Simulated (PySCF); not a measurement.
Gas-phase reaction: TiCl₄ + O₃ + H₂O = TiCl₂(OH)₂ + 2 ClO

Computed with PySCF and rigid-rotor harmonic-oscillator thermochemistry at 1 bar. † marks an energy on the PBE0/def2-TZVP geometry and frequencies; other levels use their own. Open shells (unrestricted): ClO (multiplicity 2); the rest are closed-shell singlets. Spin-orbit splitting is ignored; it lowers the true energy and changes the entropy of ClO. TiCl₂(OH)₂: computed as isolated molecules; such fragments, hydroxides, amides, oligomers or adducts are transient or little studied in the gas. Strong static correlation: O₃.

r2SCAN/def2-TZVP† gives ΔH°(298 K) = 8 kJ.

**Question.** What do LDA/def2-TZVP†, ωB97M-V/def2-TZVP†, PBE/def2-SVP give?

**Answer.** LDA/def2-TZVP†: 65 kJ; ωB97M-V/def2-TZVP†: -23 kJ; PBE/def2-SVP: 84 kJ. For scale, ΔH°(298 K) is 8 kJ at this level, -23 kJ at ωB97M-V/def2-TZVP†, and runs from -41 to 84 kJ over the 14 levels computed.
